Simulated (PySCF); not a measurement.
H4Si2, charge +1, doublet, at a GFN2-xTB geometry (a state made from the parent by changing its charge; the spin is typed, not shown lowest); WB97X/6-311G** (PySCF).

Here is a job for PySCF.
```python
from pyscf import gto, scf, dft

mol = gto.M(
    atom='''
Si   -1.128008   -0.033747   -0.023356
Si    1.128008    0.033747    0.023356
H    -1.974367    1.157572   -0.072024
H    -1.902955   -1.273570   -0.008257
H     1.974367   -1.157572    0.072024
H     1.902955    1.273570    0.008257
''',
    basis='6-311g**',
    charge=1,
    spin=1,
    verbose=4,
)

mf = dft.UKS(mol)
mf.xc = 'wb97x'
mf.kernel()
```

Output, abridged:

```
PySCF version 2.14.0

[INPUT] verbose = 4
[INPUT] num. atoms = 6
[INPUT] num. electrons = 31
[INPUT] charge = 1
[INPUT] spin (= nelec alpha-beta = 2S) = 1
[INPUT] symmetry False subgroup None
[INPUT] Mole.unit = angstrom
[INPUT] Symbol           X                Y                Z      unit          X                Y                Z       unit  Magmom
[INPUT]  1 Si    -1.128008000000  -0.033747000000  -0.023356000000 AA   -2.131626186318  -0.063772587526  -0.044136443365 Bohr   0.0
[INPUT]  2 Si     1.128008000000   0.033747000000   0.023356000000 AA    2.131626186318   0.063772587526   0.044136443365 Bohr   0.0
[INPUT]  3 H     -1.974367000000   1.157572000000  -0.072024000000 AA   -3.731012899379   2.187494049465  -0.136105634396 Bohr   0.0
[INPUT]  4 H     -1.902955000000  -1.273570000000  -0.008257000000 AA   -3.596063777372  -2.406698500462  -0.015603468611 Bohr   0.0
[INPUT]  5 H      1.974367000000  -1.157572000000   0.072024000000 AA    3.731012899379  -2.187494049465   0.136105634396 Bohr   0.0
[INPUT]  6 H      1.902955000000   1.273570000000   0.008257000000 AA    3.596063777372   2.406698500462   0.015603468611 Bohr   0.0

nuclear repulsion = 76.1270602022264
number of shells = 40
number of NR pGTOs = 122
number of NR cGTOs = 76
basis = 6-311g**
ecp = {}

******** <class 'pyscf.dft.uks.UKS'> ********
method = UKS
initial guess = minao
damping factor = 0
level_shift factor = 0
DIIS = <class 'pyscf.scf.diis.CDIIS'>
diis_start_cycle = 1
diis_space = 8
diis_damp = 0
SCF conv_tol = 1e-09
SCF conv_tol_grad = None
SCF max_cycles = 50
direct_scf = True
direct_scf_tol = 1e-13
number electrons alpha = 16  beta = 15
XC library pyscf.dft.libxc version 7.1.2
    S. Lehtola, C. Steigemann, M. J. T. Oliveira, and M. A. L. Marques,  SoftwareX 7, 1–5 (2018)
XC functionals = wb97x
    J.-D. Chai and M. Head-Gordon,  J. Chem. Phys. 128, 084106 (2008)
radial grids:
    Treutler-Ahlrichs [JCP 102, 346 (1995); DOI:10.1063/1.469408] (M4) radial grids

becke partition: Becke, JCP 88, 2547 (1988); DOI:10.1063/1.454033
pruning grids: <function nwchem_prune>
grids dens level: 3
symmetrized grids: False
atomic radii adjust function: <function treutler_atomic_radii_adjust>
small_rho_cutoff = 0
Set gradient conv threshold to 3.16228e-05
tot grids = 77592
init E= -581.059159223671

cycle= 1 E= -580.973441166143  delta_E= 0.0857  |g|= 0.238  |ddm|= 1.24
cycle= 2 E= -581.015183073632  delta_E= -0.0417  |g|= 0.109  |ddm|= 0.337
cycle= 3 E= -581.018952239749  delta_E= -0.00377  |g|= 0.0175  |ddm|= 0.0931
cycle= 4 E= -581.019177702194  delta_E= -0.000225  |g|= 0.00406  |ddm|= 0.0332
cycle= 5 E= -581.019199744261  delta_E= -2.2e-05  |g|= 0.000937  |ddm|= 0.0092
cycle= 6 E= -581.01920143972  delta_E= -1.7e-06  |g|= 0.000383  |ddm|= 0.0021
cycle= 7 E= -581.019201817724  delta_E= -3.78e-07  |g|= 9.67e-05  |ddm|= 0.00115
cycle= 8 E= -581.019201840557  delta_E= -2.28e-08  |g|= 2.05e-05  |ddm|= 0.000286
cycle= 9 E= -581.019201841548  delta_E= -9.91e-10  |g|= 2.4e-06  |ddm|= 6.66e-05
Extra cycle  E= -581.019201841556  delta_E= -8.19e-12  |g|= 9.84e-07  |ddm|= 5.54e-06
converged SCF energy = -581.019201841556  <S^2> = 0.75242077  2S+1 = 2.0024193
```
